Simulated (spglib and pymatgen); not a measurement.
The cell below is in an arbitrary setting: basis, origin, orientation and order of atoms are not standard.

```yaml
crystal:
  lattice:
    - [-3.65407, 9.65412, -12.54582]
    - [2.00539, -5.80488, 15.04107]
    - [-0.26291, 6.50069, -5.44061]
  atoms:
    - { symbol: Ni, position: [0.09869, 0.12942, 0.35135] }
    - { symbol: Ni, position: [0.59772, 0.37886, 0.10191] }
    - { symbol: Ni, position: [0.59772, 0.54637, 0.93440] }
    - { symbol: Ni, position: [0.09676, 0.96332, 0.51745] }
    - { symbol: Ni, position: [0.59772, 0.71388, 0.76689] }
    - { symbol: Ni, position: [0.59772, 0.46429, 0.51745] }
    - { symbol: Ni, position: [0.09869, 0.46429, 0.51552] }
    - { symbol: Ni, position: [0.59772, 0.62846, 0.35135] }
    - { symbol: Ni, position: [0.09676, 0.62846, 0.35328] }
    - { symbol: Yb, position: [0.59772, 0.18645, 0.29432] }
    - { symbol: Yb, position: [0.59772, 0.90629, 0.57448] }
    - { symbol: Yb, position: [0.59772, 0.04637, 0.43440] }
```

### Question
Determine the space group and list the independent atoms.

### Answer
Trigonal, point group -3m, Pearson symbol hR12; the primitive cell holds 12 atoms. Sites, in one of the equivalent choices of origin:

Space group R-3m, hexagonal axes (No. 166); a = b = 4.875 Å, c = 24.001 Å, α = β = 90.00°, γ = 120.00°

```
atom  site  symmetry       x       y       z
----  ----  --------  ------  ------  ------
Yb      6c        3m  0.0000  0.0000  0.1401
Yb      3a       -3m  0.0000  0.0000  0.0000
Ni     18h        .m  0.0006  0.5003  0.0824
Ni      6c        3m  0.0000  0.0000  0.3325
Ni      3b       -3m  0.0000  0.0000  0.5000
```

Coordinates from mp-1095559 of the Materials Project (computed, not measured). Worked out with spglib and pymatgen to 0.01 Å.
